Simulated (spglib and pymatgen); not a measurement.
```cif
data_Cl16Cu2Ga4
_chemical_formula_sum 'Ga4 Cu2 Cl16'
_space_group_name_H-M_alt 'P21/c'
_space_group_IT_number 14
_space_group_name_Hall '-P 2ybc'
_cell_length_a 6.70449
_cell_length_b 7.43466
_cell_length_c 12.37206
_cell_angle_alpha 90.000
_cell_angle_beta 94.340
_cell_angle_gamma 90.000
loop_
_space_group_symop_operation_xyz
  'x, y, z'
  '-x, -y, -z'
  '-x, y+1/2, -z+1/2'
  'x, -y+1/2, z+1/2'
loop_
_atom_site_label
_atom_site_type_symbol
_atom_site_symmetry_multiplicity
_atom_site_Wyckoff_symbol
_atom_site_fract_x
_atom_site_fract_y
_atom_site_fract_z
_atom_site_occupancy
Ga1 Ga 4 e 0.19232 0.73618 0.18586 1
Cu1 Cu 2 a 0.00000 0.00000 0.00000 1
Cl1 Cl 4 e 0.63757 0.01249 0.36066 1
Cl2 Cl 4 e 0.11190 0.25929 0.40546 1
Cl3 Cl 4 e 0.29332 0.99338 0.10923 1
Cl4 Cl 4 e 0.83844 0.27234 0.14376 1
```

Question: Treat the ions as point charges Ga +3, Cu +2, Cl -1: what are the Madelung potentials and the lattice sum per formula unit?

Answer: Ewald energy -128.43 eV per Ga2CuCl8 (-12391 kJ/mol). Potentials: Ga (4e) -22.91 V, Cu (2a) -15.21 V, Cl (4e at 0.638, 0.012, 0.361) 9.35 V, Cl (4e at 0.112, 0.259, 0.405) 11.95 V, Cl (4e at 0.293, 0.993, 0.109) 11.72 V, Cl (4e at 0.838, 0.272, 0.144) 11.47 V (zero of potential: the cell average). This is the point-charge term alone, without repulsion, polarisation or covalency.

Coordinates from mp-29300 of the Materials Project (computed, not measured). Worked out with spglib and pymatgen to 0.01 Å.
